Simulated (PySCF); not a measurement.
Gas-phase reaction: 4 SnF3 + 2 F2O → 4 SnF4 + O2

Computed with PySCF and rigid-rotor harmonic-oscillator thermochemistry at 1 bar. † marks an energy on the PBE0/def2-TZVP geometry and frequencies. MP2 freezes the core. Open shells (unrestricted): SnF3 (multiplicity 2), O2 (multiplicity 3); the rest are closed-shell singlets. Sn: scalar-relativistic def2 core potential, no spin-orbit coupling. SnF3: computed as isolated molecules; such fragments, hydroxides, amides, oligomers or adducts are transient or little studied in the gas. MP2 isn't extrapolated to the basis-set limit; its ΔH°(298 K) is -1641.1 kJ in def2-SVP and -1630.3 kJ in def2-TZVPP. The harmonic model lacks anharmonicity and excited electronic states, which grow with temperature; levels with a mode under 35 cm⁻¹ are left out.

ΔH° and ΔS° at 298 K: HF/def2-TZVP† -1655 kJ, -253 J/K; MP2/def2-SVP† -1641 kJ, -253 J/K; MP2/def2-TZVPP† -1630 kJ, -253 J/K; PBE0/def2-QZVP† -1476 kJ, -253 J/K; r2SCAN/def2-TZVP† -1445 kJ, -253 J/K; ωB97X-V/def2-TZVP† -1528 kJ, -253 J/K.

With the heat capacities included, give log10 K (1 bar) at 500, 600, 1400, 1600, 2000 K from HF/def2-TZVP†, MP2/def2-SVP†, MP2/def2-TZVPP†, PBE0/def2-QZVP†, r2SCAN/def2-TZVP†, ωB97X-V/def2-TZVP†.


```
T (K)  HF/def2-TZVP†  MP2/def2-SVP†  MP2/def2-TZVPP†  PBE0/def2-QZVP†  r2SCAN/def2-TZVP†  ωB97X-V/def2-TZVP†
-----  -------------  -------------  ---------------  ---------------  -----------------  ------------------
500            159.8          158.3            157.2            141.1              137.9               146.5
600            131.1          129.8            128.9            115.4              112.8               120.0
1400            49.3           48.8             48.4             42.6               41.4                44.5
1600            41.7           41.2             40.9             35.8               34.8                37.5
2000            31.0           30.7             30.4             26.4               25.6                27.7
```
